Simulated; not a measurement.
# Lattice dynamics of BaScGe (built on the sites of a database entry of BaAlGe), part 2 of 2

How does BaScGe (built on the sites of a database entry of BaAlGe) vibrate, and is this structure a minimum?

DFT PBEsol, scalar-relativistic, plane waves, PAW.

So far. Step 4 (Tight relaxation): The forces vanish by symmetry and the pressure is 0.003 GPa, within the tolerances set. The cell now holds 30.20 Å³/atom. The relaxed cell has a = 4.661, c = 4.817 Å (conventional setting).

The structure was built from a prototype and need not be the compound's stable phase.

## Step 5: Modes at Γ

The zone centre comes first: it holds the modes that light can see, as far as symmetry allows. No field response is asked, since the mesh shows no gap.

input.yaml reads:

```yaml
crystal:
  lattice:
    - [4.6605159832, 2.9225e-06, 0.0]
    - [-2.3302605226, 4.036123775, 0.0]
    - [0.0, 0.0, 4.8169511291]
  atoms:
    - { symbol: Ba, position: [0.0, 0.0, 0.0] }
    - { symbol: Sc, position: [0.6666666667, 0.3333333333, 0.5] }
    - { symbol: Ge, position: [0.3333333333, 0.6666666667, 0.5] }
kpoints:
  mp_grid: { grid: [12, 12, 10] }
hamiltonian:
  xc: pbesol
scf:
  occupations: { method: methfessel_paxton, width: 0.2 }
output:
  eigenvalues: true
phonons:
  method: dfpt
```

Run with:

```console
dft run input.yaml --threads 8 --pin off --max-ram 14336MiB --backend cpu --events-out ev --progress --plain --runs-dir out
```

Numbers of over 12 decimals in the logs are rounded to 6 here.

What it wrote:

```text
[...]
Crystal: 3 atoms, lattice volume = 90.609 Å³
Basis set: ecut = 420 eV, 1751 PW (Γ), exchange–correlation on 64×64×72 points (8 copies of the dense FFT grid, shifted against one another)
Bands: 22, of which v1, the nominal top of the filled ones, is band 18 counted from 1 (17 counted from 0)
Symmetry: 12 space group operations
k-points: 398 of 1440 (irreducible under 2 space group operations, time reversal used)
[...]
SCF iter   1: F=—  HF=-12228.782771 eV  |F-HF|=—  |Δ(HF+E_count)|=         —  Δρ=6.92e-3  dr2=7.96e-2  ethr=1.77e-3  ⟨swp⟩=6.0  Hψ=43953  notcnv=0
[...]
SCF iter  12: F=-12228.766858 eV  HF=-12228.766858 eV  |F-HF|=3.64e-12  |Δ(HF+E_count)|=    0.00e0  S|Δr|=    0.00e0  Δρ=2.68e-8  dr2=1.16e-12  ethr=1.00e-12  ⟨swp⟩=5.0  Hψ=36581  notcnv=0
SCF 1 converged in 12 iterations: F = -12228.766858 eV  dr2 = 1.16e-12
[...]
DFPT response loops at Γ: preconditioner auto → Kerker (q_TF=auto, 2.328 Å⁻¹) (partly filled bands, converged f_vac=0.000); β = 1.00, the filter's whole step (`scf.mixing.beta` (0.50) is not read by the response loops under this deck's `scf.mixing.preconditioner`; to damp them name `kerker` or `kerker_dos`, under which they read `scf.mixing.beta`, and type it under 1.00, their step now; both keys bind the ground state too); Broyden in place of MSR1
SCF converged after 12 iterations
[...]
Free energy (F): -12228.766858 eV
[...]
Internal energy: -12228.767195 eV  (E = F + TS)
E sigma→0 (E₀):  -12228.766942 eV
Entropy (-TS):   0.000337 eV (0.112 meV/atom)
Fermi energy:    8.593469 eV
[...]
--- Band table (eV; the first three rows and the last of 398) ---
  k-point 0: bands = [... 14 lower, 7.2127, 7.2127, 7.4585, 8.8613, 9.6909, 9.6909, 10.0519, 10.6962]
  k-point 1: bands = [... 14 lower, 7.1998, 7.1998, 7.3064, 8.9207, 9.6541, 9.6541, 10.1735, 10.6771]
  k-point 2: bands = [... 14 lower, 6.9255, 7.1684, 7.1684, 9.1269, 9.5110, 9.5110, 10.5199, 10.7425]
  k-point 397: bands = [... 14 lower, 6.2816, 7.1291, 7.7414, 9.0112, 9.5290, 9.5543, 10.0844, 10.2339]
--- Phonons (Γ-DFPT): 6 representative perturbations + reference, on 398 of 1440 k-points (Σ response iterations 18) ---
  k mesh reduced under 2 symmetry operations, with k and −k counted as one. Each operation leaves every solved perturbation unchanged. A smaller set is not used because it would not reduce the number of displacements times k-points to solve
  ASR residual: 4.092e-5 → 0.000e0 eV/Å²; symmetrization residual: 1.947e-4 eV/Å²
  ASR residual per site (eV/Å²): 1.21e-5 4.09e-5 2.73e-5
  Γ frequencies (cm⁻¹): 0.00 0.00 0.00 75.20 106.87 106.87 153.50 241.42 241.42
  non-analytic LO–TO correction: not included (Born effective charges unavailable; polar crystals: no LO–TO splitting at Γ)
```

Elapsed: 29 s, on 8 threads of AMD EPYC 9B45 (Zen 5), shared host; peak memory 3.2 GiB.

Reading the cycles: dr2 is the Hartree energy of the density residual (eV), the measure of convergence; HF is the Harris–Foulkes estimate of the energy, which meets the free energy F at convergence.

Numbers from this step:

- sum-rule residual before enforcement: 4.09e-5 eV/Å²
- point group: -6m2
- highest optical mode at the zone centre (no LO-TO term): 241.4 cm⁻¹
- lowest optical zone-centre mode: 75.2 cm⁻¹

Patterns of degenerate modes are one choice out of their space. The modes at Γ (shares of kinetic energy by element, %):

| mode | frequency (cm⁻¹) | symmetry | Ba % | Sc % | Ge % |
| --- | --- | --- | --- | --- | --- |
| 1 | 0.0 | acoustic | 54 | 18 | 28 |
| 2 | 0.0 | acoustic | 54 | 18 | 28 |
| 3 | 0.0 | acoustic | 54 | 18 | 28 |
| 4 | 75.2 | A2'' | 18 | 10 | 71 |
| 5 | 106.9 | E' | 46 | 17 | 37 |
| 6 | 106.9 | E' | 46 | 17 | 37 |
| 7 | 153.5 | A2'' | 28 | 72 | 0 |
| 8 | 241.4 | E' | 0 | 65 | 35 |
| 9 | 241.4 | E' | 0 | 65 | 35 |

Displacements in mode 4 (75.2 cm⁻¹), the largest set to 1:
```
Ba1  0.00  0.00 -0.37
Sc2  0.00  0.00 -0.48
Ge3  0.00  0.00  1.00
```

Displacements in mode 7 (153.5 cm⁻¹), the largest set to 1:
```
Ba1  0.00  0.00 -0.35
Sc2  0.00  0.00  1.00
Ge3  0.00  0.00  0.05
```

Before it was imposed, the acoustic sum rule was missed by 4.1e-5 eV/Å². Small misses are needed for a sound result but don't prove that mesh and cutoff are converged. The lowest optical mode is real, 75.2 cm⁻¹.

## Step 6: Phonons on a q mesh

Stability and thermal properties need the whole zone. Linear response on a 3×3×2 q mesh gives force constants as far as a supercell of that size would.

Edit input.yaml of step 5 so:

```diff
@@ -19 +19,9 @@
   method: dfpt
+  qmesh: [3, 3, 2]
+  temperatures: { t_max: 1000, t_step: 50 }
+  qpath:
+    path:
+      - [[0.0, 0.0, 0.0], [0.5, 0.0, 0.0], [0.33333333, 0.33333333, 0.0], [0.0, 0.0, 0.0], [0.0, 0.0, 0.5], [0.5, 0.0, 0.5], [0.33333333, 0.33333333, 0.5], [0.0, 0.0, 0.5]]
+      - [[0.5, 0.0, 0.5], [0.5, 0.0, 0.0]]
+      - [[0.33333333, 0.33333333, 0.5], [0.33333333, 0.33333333, 0.0]]
+    npoints: 10
```

What it wrote:

```text
[...]
Crystal: 3 atoms, lattice volume = 90.609 Å³
Basis set: ecut = 420 eV, 1751 PW (Γ), exchange–correlation on 64×64×72 points (8 copies of the dense FFT grid, shifted against one another)
Bands: 22, of which v1, the nominal top of the filled ones, is band 18 counted from 1 (17 counted from 0)
Symmetry: 12 space group operations
k-points: 114 of 1440 (time reversal used)
[...]
SCF iter   1: F=—  HF=-12228.782766 eV  |F-HF|=—  |Δ(HF+E_count)|=         —  Δρ=6.93e-3  dr2=7.97e-2  ethr=1.77e-3  ⟨swp⟩=6.1  Hψ=12606  notcnv=0
[...]
SCF iter  12: F=-12228.766858 eV  HF=-12228.766858 eV  |F-HF|=0.00e0  |Δ(HF+E_count)|=  3.64e-12  S|Δr|=    0.00e0  Δρ=2.48e-8  dr2=9.93e-13  ethr=1.00e-12  ⟨swp⟩=5.0  Hψ=9925  notcnv=0
SCF 1 converged in 12 iterations: F = -12228.766858 eV  dr2 = 9.93e-13
[...]
phonons: the bands overlap, so this run is a metal and interpolates without the dipole-dipole term. If the crystal is really an insulator or semiconductor, its LO-TO splitting is missing
NSCF: frozen V_eff on 114 k-points
WARN: eigensolver did not converge in 13 slots of this pass, the one above among them; of largest residual over every band (k=7): 1 band(s) unlocked (lowest unlocked band 21, counted from 0; max residual 2.24e-3 eV among the unlocked bands, 2.24e-3 eV over every band); of lowest unlocked band (k=3): band 21
[...]
DFPT response loops at q = (0, 0, 0) (fractional): preconditioner auto → Kerker (q_TF=auto, 2.328 Å⁻¹) (partly filled bands, converged f_vac=0.000); β = 1.00, the filter's whole step (`scf.mixing.beta` (0.50) is not read by the response loops under this deck's `scf.mixing.preconditioner`; to damp them name `kerker` or `kerker_dos`, under which they read `scf.mixing.beta`, and type it under 1.00, their step now; both keys bind the ground state too); Broyden in place of MSR1
[...]
SCF converged after 12 iterations
[...]
Free energy (F): -12228.766858 eV
[...]
Internal energy: -12228.767195 eV  (E = F + TS)
E sigma→0 (E₀):  -12228.766942 eV
Entropy (-TS):   0.000337 eV (0.112 meV/atom)
Fermi energy:    8.593469 eV
[...]
--- Band table (eV; the first three rows and the last of 114) ---
  k-point 0: bands = [... 14 lower, 7.2127, 7.2127, 7.4585, 8.8613, 9.6909, 9.6909, 10.0519, 10.6962]
  k-point 1: bands = [... 14 lower, 7.1998, 7.1998, 7.3064, 8.9207, 9.6541, 9.6541, 10.1735, 10.6771]
  k-point 2: bands = [... 14 lower, 6.9255, 7.1684, 7.1684, 9.1269, 9.5110, 9.5110, 10.5199, 10.7425]
  k-point 113: bands = [... 14 lower, 6.0550, 7.3432, 7.8691, 9.0851, 9.4428, 9.6403, 9.9548, 10.1623]
--- Phonons (Γ-DFPT): 6 representative perturbations + reference (Σ response iterations 18) ---
  ASR residual: 3.022e-5 → 0.000e0 eV/Å²; symmetrization residual: 4.416e-6 eV/Å²
  ASR residual per site (eV/Å²): 1.07e-5 3.02e-5 1.66e-5
  Γ frequencies (cm⁻¹): 0.00 0.00 0.00 75.20 106.87 106.87 153.50 241.42 241.42
--- Phonons (arbitrary-q DFPT): 6 irreducible q on the 3×3×2 mesh ---
  q = [0.0000, 0.0000, 0.0000] (star 1, of the zone-centre solve; hermiticity 1.34e-6, symmetrization 6.87e-8): -0.00 -0.00 0.00 75.20 106.87 106.87 153.50 241.42 241.42
  q = [0.0000, 0.0000, -0.5000] (star 1, 6 solved perturbations in 1674 linear systems a pass and spin channel, the states on 444 of 1440 k-point pairs; hermiticity 2.94e-6, symmetrization 1.87e-6): -34.57 69.41 69.41 71.28 71.28 86.98 94.00 241.90 241.90
[...]
sum rule: each row above includes the acoustic sum rule's correction from the zone centre's row sums; it moved no ω² by more than (0.43 cm⁻¹)²
  mesh force constants: q→R imaginary residual 1.64e-16; ASR residual 3.022e-5 → 0.000e0 eV/Å²; symmetrization residual 5.329e-15 eV/Å²
  interpolated dispersion: 93 rows × 9 modes
  density of states and harmonic sums: on the 15×15×14 q-mesh, interpolated from the force constants of a 3×3×2 supercell (no non-analytic term)
  largest difference from the sums on the solved wave vectors: F 9.20e-2 eV, S 1.19e-4 and C_V 2.83e-5 eV/K
  zero-point energy: 0.065870 eV/cell   skipped modes (ω ≤ 0): 82, of them read as no rigid motion or as one in doubt: 79 (3.527e-1 modes/cell left out, lowest -67.89 cm⁻¹)   left out of the sums: 3.93e-2 of the cell's modes: C_V's classical limit lies that fraction below 3 k_B per atom; for a crystal, a wire or a layer, F and S can be off by more, and a phonons.interpolated_qmesh denser along its periods is the remedy for the sampling
```

Run time: 3.7 min. Hardware: 8 threads; peak memory 4.4 GiB; 27 min of CPU time.

Numbers from this step:

```
sum-rule residual before enforcement                    : 3.02e-5 eV/Å²
lowest frequency on the path                            : -67.96 cm⁻¹
highest frequency on the path or at a solved wavevector : 247.6 cm⁻¹
lowest mode on the q mesh (acoustic modes at Γ apart)   : -65.23 cm⁻¹
```

Frequencies (cm⁻¹) solved at each irreducible wavevector; negative means imaginary. Frequencies by wavevector, by row:

| q in reciprocal lattice units | star | mode 1 | mode 2 | mode 3 | mode 4 | mode 5 | mode 6 | mode 7 | mode 8 | mode 9 |
| --- | --- | --- | --- | --- | --- | --- | --- | --- | --- | --- |
| 0 0 0 | 1 | 0 | 0 | 0 | 75.2 | 106.9 | 106.9 | 153.5 | 241.4 | 241.4 |
| 0 0 -0.5 | 1 | -34.6 | 69.4 | 69.4 | 71.3 | 71.3 | 87 | 94 | 241.9 | 241.9 |
| 0 0.3333 0 | 6 | 52.8 | 54.4 | 79.2 | 81 | 95.8 | 136.8 | 140.1 | 235 | 244.2 |
| 0 0.3333 -0.5 | 6 | -65.2 | 66.5 | 67.9 | 81 | 82.8 | 93.1 | 141.9 | 231.9 | 243.7 |
| 0.3333 0.3333 0 | 2 | 70.9 | 78.3 | 79.8 | 83.6 | 99.5 | 121.2 | 172.7 | 216.3 | 247.6 |
| 0.3333 0.3333 -0.5 | 2 | -64.9 | 59.6 | 66.5 | 84.4 | 87.1 | 110.8 | 172 | 219.2 | 247.2 |

Interpolated from a 3×3×2 q mesh. Phonon branches along the path, in cm⁻¹:

| point | branch 1 | branch 2 | branch 3 | branch 4 | branch 5 | branch 6 | branch 7 | branch 8 | branch 9 |
| --- | --- | --- | --- | --- | --- | --- | --- | --- | --- |
| Γ | 0 | 0 | 0 | 75 | 107 | 107 | 154 | 241 | 241 |
| halfway | 40 | 42 | 73 | 78 | 100 | 121 | 143 | 240 | 244 |
| M | 68 | 68 | 79 | 84 | 90 | 128 | 168 | 224 | 244 |
| halfway | 69 | 73 | 81 | 81 | 95 | 125 | 169 | 220 | 246 |
| K | 71 | 78 | 80 | 84 | 100 | 121 | 173 | 216 | 248 |
| halfway | 48 | 48 | 77 | 79 | 100 | 128 | 140 | 237 | 245 |
| Γ | 0 | 0 | 0 | 75 | 107 | 107 | 154 | 241 | 241 |
| halfway | 36 | 36 | 37 | 72 | 97 | 97 | 125 | 242 | 242 |
| A | -35 | 69 | 69 | 71 | 71 | 87 | 94 | 242 | 242 |
| halfway | -60 | 68 | 68 | 78 | 81 | 91 | 124 | 236 | 243 |
| L | -68 | 65 | 68 | 80 | 89 | 96 | 161 | 226 | 244 |
| halfway | -66 | 66 | 66 | 75 | 93 | 104 | 166 | 223 | 246 |
| H | -65 | 60 | 66 | 84 | 87 | 111 | 172 | 219 | 247 |
| halfway | -62 | 67 | 69 | 70 | 91 | 92 | 132 | 234 | 244 |
| A | -35 | 69 | 69 | 71 | 71 | 87 | 94 | 242 | 242 |
| jump to L | -68 | 65 | 68 | 80 | 89 | 96 | 161 | 226 | 244 |
| halfway | 53 | 67 | 69 | 87 | 89 | 99 | 165 | 225 | 244 |
| M | 68 | 68 | 79 | 84 | 90 | 128 | 168 | 224 | 244 |
| jump to H | -65 | 60 | 66 | 84 | 87 | 111 | 172 | 219 | 247 |
| halfway | 53 | 68 | 70 | 84 | 95 | 107 | 172 | 218 | 247 |
| K | 71 | 78 | 80 | 84 | 100 | 121 | 173 | 216 | 248 |

The phonon branches as a text plot (rows in cm⁻¹):

```
    241 |********************************************************
    228 |     ***    ***              ******  ****    *****
    215 |        ****                       **             ******
    202 |
    188 |
    175 |        ****                       **             ******
    162 |     ***    *                  ****  **      *****
    149 |****         *  *****         *        *
    136 |    **       ***     *       *          *
    123 |   *  *******  *      *     *                    *     *
    110 |***             *****  *   *      ****   *     ** *****
     96 |  **************     ** *** *******  **** *****     ** *
     83 |  ***************      ********** ****   ***************
     70 |** *  ********   ***************************************
     57 |  *  *       ** *                 ****            **
     44 |   **          * *    **
     31 | **             *    **                       *     *
     17 |**               ** *  *
      4 |*                 **
     -9 |
    -22 |
    -35 |                        **                 **
    -48 |                          **             **  *     *
    -61 |                            *************         *
         Γ      M   K       Γ     A      L   H      A|L   M|H   K
```

Tetrahedra on a 15×15×14 mesh, mean over bins of 5 cm-1. Interpolated from a 3×3×2 q mesh. Phonon density of states against wavenumber; read off at these points:

| wavenumber (cm⁻¹) | phonon density of states (1/cm⁻¹/cell) |
| --- | --- |
| -68 | 0.00347 |
| -58 | 0.00851 |
| -52 | 0.00724 |
| -42 | 0.00708 |
| -32 | 0.00328 |
| -22 | 0.00239 |
| -18 | 0.00228 |
| -8 | 0.00224 |
| 2 | 0.00228 |
| 8 | 0.00253 |
| 18 | 0.00492 |
| 28 | 0.0138 |
| 32 | 0.0141 |
| 42 | 0.0199 |
| 52 | 0.0280 |
| 62 | 0.0800 |
| 68 | 0.172 |
| 78 | 0.119 |
| 88 | 0.0438 |
| 92 | 0.104 |
| 102 | 0.0488 |
| 112 | 0.0220 |
| 118 | 0.0216 |
| 128 | 0.0253 |
| 138 | 0.0178 |
| 148 | 0.0174 |
| 152 | 0.0159 |
| 162 | 0.0283 |
| 172 | 0.00701 |
| 178 | 0 |
| 188 | 0 |
| 198 | 0 |
| 202 | 0 |
| 212 | 0 |
| 222 | 0.0427 |
| 232 | 0.0361 |
| 238 | 0.0399 |
| 242 | 0.149 |
| 248 | 0.0751 |

The partial phonon density of states has structure finer than the step of the table below, so its rows give means over 10 cm⁻¹, whole bins alone (the curve runs from -75.3 to 265 cm⁻¹). Peaks (cm⁻¹: height): Ba 66.0: 0.0679, 81.0: 0.0904, 93.8: 0.0463; Ge 66.0: 0.0742, 93.8: 0.0333, 164.4: 0.0267, 243.6: 0.0473; Sc -62.4: 0.0157, -41.0: 0.0174, 93.8: 0.0193, 224.4: 0.0391, 243.6: 0.101.

Phonopy on the run's constants, 15x15x11 mesh, Gaussian sigma 2.4 cm-1. Interpolated from a 3×3×2 q mesh. Partial phonon density of states against wavenumber; means over each step; values in 1/cm⁻¹/cell:

| wavenumber (cm⁻¹) | Ba | Ge | Sc |
| --- | --- | --- | --- |
| -70 | 4.8e-4 | 3.8e-5 | 0.00333 |
| -60 | 0.00128 | 1.7e-4 | 0.00936 |
| -50 | 2.8e-4 | 9.7e-5 | 0.00243 |
| -40 | 0.00268 | 1.9e-4 | 0.0115 |
| -30 | 5.3e-4 | 8.4e-5 | 0.00229 |
| -20 | 2.0e-4 | 3.5e-5 | 7.4e-4 |
| -10 | 2.6e-5 | 5.5e-6 | 8.6e-5 |
| 0 | 7.4e-5 | 3.5e-5 | 5.8e-5 |
| 10 | 6.1e-4 | 2.9e-4 | 5.1e-4 |
| 20 | 0.00246 | 0.00109 | 0.00108 |
| 30 | 0.00756 | 0.00246 | 0.00461 |
| 40 | 0.0117 | 0.00384 | 0.00773 |
| 50 | 0.0132 | 0.00631 | 0.00477 |
| 60 | 0.0329 | 0.0255 | 0.00664 |
| 70 | 0.0587 | 0.0560 | 0.00881 |
| 80 | 0.0739 | 0.0240 | 0.00817 |
| 90 | 0.0391 | 0.0262 | 0.0134 |
| 100 | 0.0290 | 0.0246 | 0.0150 |
| 110 | 0.0110 | 0.00953 | 0.0106 |
| 120 | 0.00495 | 0.00554 | 0.0130 |
| 130 | 0.00377 | 0.00667 | 0.0126 |
| 140 | 0.00246 | 0.00773 | 0.00804 |
| 150 | 0.00119 | 0.0103 | 0.00501 |
| 160 | 3.1e-4 | 0.0195 | 0.00337 |
| 170 | 1.2e-4 | 0.0163 | 0.00147 |
| 180 | 1.4e-6 | 3.8e-4 | 1.1e-5 |
| 190 | 0 | 0 | 0 |
| 200 | 0 | 0 | 0 |
| 210 | 1.5e-5 | 2.7e-5 | 6.6e-4 |
| 220 | 4.0e-4 | 0.00282 | 0.0233 |
| 230 | 5.1e-4 | 0.00857 | 0.0315 |
| 240 | 3.9e-4 | 0.0272 | 0.0585 |
| 250 | 2.5e-4 | 0.0143 | 0.0316 |
| 260 | 0 | 6.8e-6 | 1.8e-5 |

Symmetry leaves 6 wavevectors to solve. The lowest mode among them, the acoustic zeros apart, lies at q = (0, 0.333, -0.5) and is imaginary, 65.2i cm⁻¹, so the energy falls along it.

## Step 7: Another isotope, element Ba, natural mass 137.327 amu

An isotope changes the mass and not the force constants, so no new electronic calculation is needed; the shifts show which modes move this element.

The same force constants with the mass of Ba changed from 137.327 to 133.905 u (phonopy, no LO-TO term). Both lists are sorted by frequency; levels can cross, so a row need not hold one and the same mode. Modes under 3 cm⁻¹ are left out. Isotope shifts, by row:

| q | rank | natural mass (cm⁻¹) | changed mass (cm⁻¹) |
| --- | --- | --- | --- |
| 0 0 0 | 4 | 75.2 | 75.37 |
| 0 0 0 | 5 | 106.9 | 107.5 |
| 0 0 0 | 6 | 106.9 | 107.5 |
| 0 0 0 | 7 | 153.5 | 154 |
| 0 0 0 | 8 | 241.4 | 241.4 |
| 0 0 0 | 9 | 241.4 | 241.4 |
| 0 0 -0.5 | 1 | -34.57 | -34.57 |
| 0 0 -0.5 | 2 | 69.41 | 70.29 |
| 0 0 -0.5 | 3 | 69.41 | 70.29 |
| 0 0 -0.5 | 4 | 71.28 | 71.28 |
| 0 0 -0.5 | 5 | 71.28 | 71.28 |
| 0 0 -0.5 | 6 | 86.98 | 86.98 |
| 0 0 -0.5 | 7 | 94 | 95.19 |
| 0 0 -0.5 | 8 | 241.9 | 241.9 |
| 0 0 -0.5 | 9 | 241.9 | 241.9 |
| 0 0.3333 0 | 1 | 52.8 | 53.17 |
| 0 0.3333 0 | 2 | 54.44 | 54.72 |
| 0 0.3333 0 | 3 | 79.15 | 79.55 |
| 0 0.3333 0 | 4 | 80.96 | 81.98 |
| 0 0.3333 0 | 5 | 95.8 | 96.32 |
| 0 0.3333 0 | 6 | 136.8 | 137.1 |
| 0 0.3333 0 | 7 | 140.1 | 140.1 |
| 0 0.3333 0 | 8 | 235 | 235 |
| 0 0.3333 0 | 9 | 244.2 | 244.3 |
| 0 0.3333 -0.5 | 1 | -65.23 | -65.3 |
| 0 0.3333 -0.5 | 2 | 66.51 | 66.77 |
| 0 0.3333 -0.5 | 3 | 67.87 | 68.73 |
| 0 0.3333 -0.5 | 4 | 80.95 | 81.89 |
| 0 0.3333 -0.5 | 5 | 82.81 | 82.81 |
| 0 0.3333 -0.5 | 6 | 93.13 | 93.85 |
| 0 0.3333 -0.5 | 7 | 141.9 | 142.1 |
| 0 0.3333 -0.5 | 8 | 231.9 | 232 |
| 0 0.3333 -0.5 | 9 | 243.7 | 243.7 |

A mode of this element alone would shift by +1.27 %. The highest zone-centre frequency without the field goes from 241.4 to 241.4 cm⁻¹ (+0.0 %). The product of the frequency ratios over all optical modes at Γ is 1.017; the product rule, (m/m′)^(3k/2) (M′/M)^(3/2) with k = 1 such atoms and M the mass of the cell, gives 1.018.

## Step 8: Another isotope, element Ge, natural mass 72.63 amu

The same for Ge, from 72.63 to 75.92 u.

A mode of this element alone would shift by -2.19 %. The highest zone-centre frequency without the field goes from 241.4 to 239.6 cm⁻¹ (-0.8 %). The product of the frequency ratios over all optical modes at Γ is 0.954; the product rule, (m/m′)^(3k/2) (M′/M)^(3/2) with k = 1 such atoms and M the mass of the cell, gives 0.954.

## Step 9: What came out

* space group after relaxation (within 0.01 Å): P-6m2
* volume per atom: 30.2 Å³
* electronic character: no gap on this mesh
* highest optical mode at the zone centre (no LO-TO term): 241 cm⁻¹
* lowest optical zone-centre mode: 75.2 cm⁻¹
* lowest mode on the q mesh (acoustic modes at Γ apart): -65.2 cm⁻¹
* highest frequency on the path or at a solved wavevector: 248 cm⁻¹
* imaginary modes on the 3×3×2 q mesh: yes

**Reading.** Modes are clearly imaginary (beyond 10i cm⁻¹) at 3 of the 6 irreducible wavevectors, most at q = (0, 0.333, -0.5) (65.2i cm⁻¹), so this structure is not a minimum of the energy. The optical modes at Γ span 75 to 241 cm⁻¹. The highest mode in this list at Γ, 241.4 cm⁻¹, has its largest share on Sc (65 % of the kinetic energy). With no gap, or one that is small against the smearing, the frequencies hang on the k mesh and the smearing, most of all near Kohn anomalies. The phonon runs are without spin polarisation, although the cell has an odd electron count. Spin-orbit coupling is left out, which can matter for the heavy elements here. A phonon run warned that its eigensolver left some bands unconverged in a pass. The starting cell was built on a prototype and not taken from a measurement, so the phase need not exist. These are harmonic frequencies at zero temperature: anharmonic shifts, linewidths and thermal expansion are left out.

[Logs are printed without paths, hosts, clocks, repeated set-up lines and the standing remarks that a program may print on its own settings, such as how far it seeks lower states.]

[Hosts, paths, dates, database ids (printed as entryN), source tags and the programs' standing remarks are cut or masked in the printed files.]
